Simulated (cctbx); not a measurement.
# A disordered crystal of nominal SmCdGe2

Cell a = 4.5040 Å, b = 17.5470 Å, c = 4.4330 Å, α = 90.00°, β = 90.00°, γ = 90.00°; space group Cmcm (no. 63); nominal formula SmCdGe2.

The data are simulated with cctbx, not measured: Mo Kα, λ = 0.71073 Å, to d = 0.65 Å, 70 % of the full sphere, strongest reflection 5000 counts, noise from counting, a 3 % proportional error and a noise floor of 2 counts (s.d.); no absorption, and some extinction, which the refinements don't model.

With every site full:

```text
Rint 0.045, 405 unique reflections to 0.65 A
cycle     R1     wR2    GooF  max shift (A)
   1  0.0905  0.1910   4.080   0.00131
   2  0.0247  0.0545   1.164   0.00000
final R1 0.0247 wR2 0.0545 GooF 1.164  parameters 16  data/parameter 25.3
atom        x        y        z      Ueq    occ   su(xyz)  su(Uiso or U11)
Sm1    0.00000  0.10879  0.25000   0.0130  1.000  0.00003  0.0002
Cd2    0.00000  0.31762  0.25000   0.0123  1.000  0.00004  0.0003
Ge1    0.00000  0.45870  0.25000   0.0108  1.000  0.00006  0.0004
Ge2    0.50000  0.24943  0.25000   0.0150  1.000  0.00007  0.0005
difference map: max 2.73 min -1.97 rms 0.43
Q1    0.0000  0.3398  0.2500    4    2.86  0.39 A from Cd2
Q2    0.0000  0.4156  0.7500    4    1.48  2.21 A from Ge1
Q3    0.1511  0.4597  0.2500    8    1.36  0.68 A from Ge1
Q4    0.0867  0.3837  0.2500    8    1.24  1.22 A from Cd2
Q5    0.0000  0.4979  0.2500    4    1.23  0.69 A from Ge1
Q6    0.0000  0.0781  0.5967    8    1.22  1.63 A from Sm1
```

With the occupancies of the suspect sites free, each still typed as its main element:

```text
Rint 0.045, 405 unique reflections to 0.65 A
cycle     R1     wR2    GooF  max shift (A)
   1  0.0392  0.0901   1.929   0.00007
  11  0.0206  0.0449   0.961   0.00000
final R1 0.0206 wR2 0.0448 GooF 0.960  parameters 18  data/parameter 22.5
atom        x        y        z      Ueq    occ   su(xyz)  su(Uiso or U11)
Sm1    0.00000  0.10880  0.25000   0.0121  0.975  0.00002  0.0002
Cd2    0.00000  0.31763  0.25000   0.0138  1.038  0.00003  0.0003
Ge1    0.00000  0.45871  0.25000   0.0110  1.000  0.00005  0.0004
Ge2    0.50000  0.24944  0.25000   0.0151  1.000  0.00006  0.0004
su of occupancy Sm1: 0.005
su of occupancy Cd2: 0.006
difference map: max 1.56 min -1.95 rms 0.36
Q1    0.1532  0.4590  0.2500    8    1.74  0.69 A from Ge1
Q2    0.0000  0.0780  0.5920    8    1.56  1.61 A from Sm1
Q3    0.0000  0.3449  0.2500    4    1.23  0.48 A from Cd2
Q4    0.0000  0.1124  0.0933    8    1.19  0.70 A from Sm1
Q5    0.0000  0.1742  0.1157    8    1.19  1.29 A from Sm1
Q6    0.0000  0.3298  0.0117    8    1.18  1.08 A from Cd2
```

**Question.** What is the disorder?

X-rays count electrons. Sm1 refines to 0.975(0.005), or 60.4 electrons; the site truly holds 0.9 Sm and 0.1 Cd, 60.6 electrons, which is 0.977 of Sm; Cd2 refines to 1.038(0.006), or 49.8 electrons; the site truly holds 0.9 Cd and 0.1 Sm, 49.4 electrons, which is 1.029 of Cd. A value under 1 can't tell vacancies from a lighter guest, and one over 1 needs a heavier guest; chemistry or a second radiation must settle which. Occupancy correlates with U and the scale, and the two elements' form factors differ in shape, so the match is approximate.

Freeing them takes R1 from 0.0247 to 0.0206 and GooF from 1.16 to 0.96.

This is a model crystal, built by substitution and not relaxed, with assumed displacement parameters.

Measured cost of the runs behind these results (cctbx, SmCdGe2), all on 1 thread of Arm Neoverse V2, shared host:

| run | wall time |
| --- | --- |
| refinement (altered settings) | 0.45 s |
| refinement | 1.2 s |

[Middle refinement cycles are left out of these outputs.]

[Logs are printed without paths, hosts, clocks, repeated set-up lines and the standing remarks that a program may print on its own settings, such as how far it seeks lower states.]
